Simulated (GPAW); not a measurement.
# Polarising 2H-LaCl2 monolayer with a field along the normal

The dipole of the cell at several fields, atoms fixed. What does the strongest field give, and what length does the slope stand for?

**Method.** GPAW 26.7.0, plane waves (400 eV), PAW setups, PBE, 9×9 mesh, a dipole layer in the vacuum; geometry relaxed without an applied field with GPAW. The cell's area is 14.13 Å², and e/ε0 = 180.95 V Å.

What came out, but for one run:

| field (V/Å) | dipole (e Å) |
| --- | --- |
| −0.2 | −0.0705 |
| −0.1 | −0.0352 |
| −0.05 | −0.0176 |
| 0.05 | 0.0176 |
| 0.1 | 0.0352 |
| 0.2 | 0.0705 |
| 0.3 | ? |

Q: What is the dipole at 0.3 V/Å?

**Working.** A line through the 6 points has the slope α = 0.352 e Å per V/Å and the intercept p₀ = 0.0000 e Å (r.m.s. residual 2.8e−05). At 0.3 V/Å it gives p = 0.0000 + 0.352 × 0.3 = 0.1057 e Å; the run gives 0.1057 e Å, so the response stays linear to 0.0 % of the induced part. Dividing by ε0 and the area: α/(ε0 A) = 0.352 × 180.95 / 14.13 = 4.51 Å, against 3.51 Å between the outer nuclei.

**Limits.** This is the electronic response alone; ions that move would add to it in polar layers. No run was spin-polarised, so magnetic states weren't tested. Spin-orbit coupling is left out, which matters for the heavier atoms here.

Wall times in the study that this comes from, which may hold more runs than are used here (GPAW, PBE, LaCl2, 3 atoms, k-mesh 9×9), all on 1 thread of Intel Xeon Platinum 8488C (Sapphire Rapids), shared host:

| run | cutoff | runs | wall time |
| --- | --- | --- | --- |
| relaxation | 600 eV | 1 | 5.1 min |
| whole script | 400 eV | 8 | 16 to 56 s each |
